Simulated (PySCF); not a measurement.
Gas-phase reaction: (H2SiO)3 + 2 H ⇌ SiO(OH)2 + Si2H6

Method: PySCF energies plus ideal-gas RRHO corrections (1 bar). † marks an energy on the PBE0/def2-TZVP geometry and frequencies; other levels use their own. CCSD(T) freezes the core. 6-31G* has spherical d functions here. Open shells (unrestricted): H (multiplicity 2); the rest are closed-shell singlets. B3LYP is the form with VWN-RPA correlation. (H2SiO)3, SiO(OH)2: computed as isolated molecules; such fragments, hydroxides, amides, oligomers or adducts are transient or little studied in the gas. CCSD(T) isn't extrapolated to the basis-set limit.

```
level              ΔH°(298 K), kJ
-----------------  --------------
B3LYP/6-31G*                    ?
CCSD(T)/def2-SVP†               ?
HF/def2-TZVP†                 185
PBE0/def2-TZVP                 16
r2SCAN/def2-TZVP†              25
```

Question: Complete the blanks.

Answer: 
- B3LYP/6-31G*, ΔH°(298 K), kJ: 1
- CCSD(T)/def2-SVP†, ΔH°(298 K), kJ: 23
